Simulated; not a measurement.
Related cells compared by their density of states at the Fermi level.

Cell A: a supercell of 54 sites of Fe (bcc, Im-3m) with Os on a Fe site (8 Fe at 2.49 Å); spin state with PBE: parallel moments, net moment 115.2 μB a cell, k-point mesh 4×4×4.
```
Fe53Os
1.0
    8.49552     0.00000     0.00000
    0.00000     8.49552     0.00000
    0.00000     0.00000     8.49552
Os Fe
1 53
Cartesian
  0.00000   0.00000   0.00000
  1.43798   1.43798   1.43798
  0.00000   0.00000   2.83457
  1.41460   1.41460   4.24776
  0.00000   0.00000   5.66096
  1.43798   1.43798   7.05754
  0.00000   2.83457   0.00000
  1.41460   4.24776   1.41460
  0.00000   2.83810   2.83810
  1.41885   4.24776   4.24776
  0.00000   2.83810   5.65742
  1.41460   4.24776   7.08092
  0.00000   5.66096   0.00000
  1.43798   7.05754   1.43798
  0.00000   5.65742   2.83810
  1.41460   7.08092   4.24776
  0.00000   5.65742   5.65742
  1.43798   7.05754   7.05754
  2.83457   0.00000   0.00000
  4.24776   1.41460   1.41460
  2.83810   0.00000   2.83810
  4.24776   1.41885   4.24776
  2.83810   0.00000   5.65742
  4.24776   1.41460   7.08092
  2.83810   2.83810   0.00000
  4.24776   4.24776   1.41885
  2.83640   2.83640   2.83640
  4.24776   4.24776   4.24776
  2.83640   2.83640   5.65913
  4.24776   4.24776   7.07667
  2.83810   5.65742   0.00000
  4.24776   7.08092   1.41460
  2.83640   5.65913   2.83640
  4.24776   7.07667   4.24776
  2.83640   5.65913   5.65913
  4.24776   7.08092   7.08092
  5.66096   0.00000   0.00000
  7.05754   1.43798   1.43798
  5.65742   0.00000   2.83810
  7.08092   1.41460   4.24776
  5.65742   0.00000   5.65742
  7.05754   1.43798   7.05754
  5.65742   2.83810   0.00000
  7.08092   4.24776   1.41460
  5.65913   2.83640   2.83640
  7.07667   4.24776   4.24776
  5.65913   2.83640   5.65913
  7.08092   4.24776   7.08092
  5.65742   5.65742   0.00000
  7.05754   7.05754   1.43798
  5.65913   5.65913   2.83640
  7.08092   7.08092   4.24776
  5.65913   5.65913   5.65913
  7.05754   7.05754   7.05754
```

Cell B: a supercell of 54 sites of Fe (bcc, Im-3m) with Pt on a Fe site (8 Fe at 2.53 Å); spin state with PBE: parallel moments, net moment 117.0 μB a cell, k-point mesh 4×4×4.
```xyz
54
Lattice="8.4955 0.0000 0.0000 0.0000 8.4955 0.0000 0.0000 0.0000 8.4955" Properties=species:S:1:pos:R:3 pbc="T T T"
Pt     0.0000     0.0000     0.0000
Fe     1.4582     1.4582     1.4582
Fe     0.0000     0.0000     2.8429
Fe     1.4179     1.4179     4.2478
Fe     0.0000     0.0000     5.6526
Fe     1.4582     1.4582     7.0373
Fe     0.0000     2.8429     0.0000
Fe     1.4179     4.2478     1.4179
Fe     0.0000     2.8422     2.8422
Fe     1.4222     4.2478     4.2478
Fe     0.0000     2.8422     5.6534
Fe     1.4179     4.2478     7.0776
Fe     0.0000     5.6526     0.0000
Fe     1.4582     7.0373     1.4582
Fe     0.0000     5.6534     2.8422
Fe     1.4179     7.0776     4.2478
Fe     0.0000     5.6534     5.6534
Fe     1.4582     7.0373     7.0373
Fe     2.8429     0.0000     0.0000
Fe     4.2478     1.4179     1.4179
Fe     2.8422     0.0000     2.8422
Fe     4.2478     1.4222     4.2478
Fe     2.8422     0.0000     5.6534
Fe     4.2478     1.4179     7.0776
Fe     2.8422     2.8422     0.0000
Fe     4.2478     4.2478     1.4222
Fe     2.8442     2.8442     2.8442
Fe     4.2478     4.2478     4.2478
Fe     2.8442     2.8442     5.6513
Fe     4.2478     4.2478     7.0733
Fe     2.8422     5.6534     0.0000
Fe     4.2478     7.0776     1.4179
Fe     2.8442     5.6513     2.8442
Fe     4.2478     7.0733     4.2478
Fe     2.8442     5.6513     5.6513
Fe     4.2478     7.0776     7.0776
Fe     5.6526     0.0000     0.0000
Fe     7.0373     1.4582     1.4582
Fe     5.6534     0.0000     2.8422
Fe     7.0776     1.4179     4.2478
Fe     5.6534     0.0000     5.6534
Fe     7.0373     1.4582     7.0373
Fe     5.6534     2.8422     0.0000
Fe     7.0776     4.2478     1.4179
Fe     5.6513     2.8442     2.8442
Fe     7.0733     4.2478     4.2478
Fe     5.6513     2.8442     5.6513
Fe     7.0776     4.2478     7.0776
Fe     5.6534     5.6534     0.0000
Fe     7.0373     7.0373     1.4582
Fe     5.6513     5.6513     2.8442
Fe     7.0776     7.0776     4.2478
Fe     5.6513     5.6513     5.6513
Fe     7.0373     7.0373     7.0373
```

Cell C: a supercell of 54 sites of Fe (bcc, Im-3m) with Au on a Fe site (14 Fe at 2.55–2.84 Å); spin state with PBE: parallel moments, net moment 116.3 μB a cell, k-point mesh 4×4×4.
```xyz
54
Lattice="8.4955 0.0000 0.0000 0.0000 8.4955 0.0000 0.0000 0.0000 8.4955" Properties=species:S:1:pos:R:3 pbc="T T T"
Au     0.0000     0.0000     0.0000
Fe     1.4741     1.4741     1.4741
Fe     0.0000     0.0000     2.8411
Fe     1.4177     1.4177     4.2478
Fe     0.0000     0.0000     5.6544
Fe     1.4741     1.4741     7.0214
Fe     0.0000     2.8411     0.0000
Fe     1.4177     4.2478     1.4177
Fe     0.0000     2.8432     2.8432
Fe     1.4204     4.2478     4.2478
Fe     0.0000     2.8432     5.6523
Fe     1.4177     4.2478     7.0778
Fe     0.0000     5.6544     0.0000
Fe     1.4741     7.0214     1.4741
Fe     0.0000     5.6523     2.8432
Fe     1.4177     7.0778     4.2478
Fe     0.0000     5.6523     5.6523
Fe     1.4741     7.0214     7.0214
Fe     2.8411     0.0000     0.0000
Fe     4.2478     1.4177     1.4177
Fe     2.8432     0.0000     2.8432
Fe     4.2478     1.4204     4.2478
Fe     2.8432     0.0000     5.6523
Fe     4.2478     1.4177     7.0778
Fe     2.8432     2.8432     0.0000
Fe     4.2478     4.2478     1.4204
Fe     2.8495     2.8495     2.8495
Fe     4.2478     4.2478     4.2478
Fe     2.8495     2.8495     5.6460
Fe     4.2478     4.2478     7.0751
Fe     2.8432     5.6523     0.0000
Fe     4.2478     7.0778     1.4177
Fe     2.8495     5.6460     2.8495
Fe     4.2478     7.0751     4.2478
Fe     2.8495     5.6460     5.6460
Fe     4.2478     7.0778     7.0778
Fe     5.6544     0.0000     0.0000
Fe     7.0214     1.4741     1.4741
Fe     5.6523     0.0000     2.8432
Fe     7.0778     1.4177     4.2478
Fe     5.6523     0.0000     5.6523
Fe     7.0214     1.4741     7.0214
Fe     5.6523     2.8432     0.0000
Fe     7.0778     4.2478     1.4177
Fe     5.6460     2.8495     2.8495
Fe     7.0751     4.2478     4.2478
Fe     5.6460     2.8495     5.6460
Fe     7.0778     4.2478     7.0778
Fe     5.6523     5.6523     0.0000
Fe     7.0214     7.0214     1.4741
Fe     5.6460     5.6460     2.8495
Fe     7.0778     7.0778     4.2478
Fe     5.6460     5.6460     5.6460
Fe     7.0214     7.0214     7.0214
```

Computed with an electronic-structure code (plane waves, PAW), the program's default PAW set, cutoff 420 eV. The structures are at rest with PBE, within the held lattices. Neutral cells; Fermi-Dirac smearing of at most 0.10 eV in the solids, energies taken to zero width. Larger cells are relaxed from a start prepared with the learned potential CHGNet, on a coarser mesh till forces fall under 0.03 eV/Å, which some starts already meet. No structure search was made; lower ones may exist. The runs are scalar-relativistic, without spin-orbit coupling. No search over spin orders was made beyond those shown. No correction for cell size. A dispersion term ran beside these levels; it doesn't touch the electrons. Both spins, broadened by a Gaussian of 0.2 eV on the run's mesh.

Q: What does PBE give for the density of states at the Fermi level of each cell (states/eV per atom)?

A: 
| system | PBE |
|---|---|
| A | 0.91 |
| B | 0.90 |
| C | 0.94 |

With PBE the value differs by no more than 0.04 states/eV per atom between the cells.

The program is a code for electronic structure.
